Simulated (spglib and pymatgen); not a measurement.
Simulated powder pattern, Cu Kα, λ = 1.54184 Å (kinematic, ideal powder, no thermal factors, no anomalous dispersion; the 14 strongest lines at most, above 1 %, up to 2θ = 90°):

| 2θ (°) | I/Imax (%) |
|---|---|
| 31.06 | 11 |
| 36.05 | 100 |
| 36.11 | 67 |
| 36.25 | 22 |
| 37.23 | 31 |
| 38.84 | 27 |
| 39.67 | 16 |
| 44.17 | 39 |
| 44.82 | 26 |
| 57.57 | 11 |
| 58.42 | 11 |
| 59.10 | 16 |
| 64.75 | 17 |
| 75.93 | 11 |

Task: Which structure gives this pattern?
(A) Sm2GaNi2, Immm (No. 71), a = 4.2363 Å, b = 5.3605 Å, c = 8.3768 Å, α = β = γ = 90.00°
(B) SmGa4Co, Cmcm (No. 63), a = 4.1006 Å, b = 15.6467 Å, c = 6.4045 Å, α = β = γ = 90.00°
(C) SmGa5Co, P4/mmm (No. 123), a = b = 4.2097 Å, c = 6.8563 Å, α = β = γ = 90.00°
(D) Sm2GaCo2, Immm (No. 71), a = 4.2880 Å, b = 5.0659 Å, c = 9.0229 Å, α = β = γ = 90.00°

Result: B, SmGa4Co, Cmcm (No. 63), a = 4.1006 Å, b = 15.6467 Å, c = 6.4045 Å, α = β = γ = 90.00°

Other candidates: Sm2GaNi2, DFT-relaxed, Materials Project mp-1206871; Sm2GaCo2, DFT-relaxed, Materials Project mp-1207243; SmGa5Co, DFT-relaxed, Materials Project mp-19988.

The structure is the DFT-relaxed one (GGA, GGA+U or r2SCAN) of Materials Project entry mp-22131. (spglib and pymatgen; tolerance 0.01 Å.)
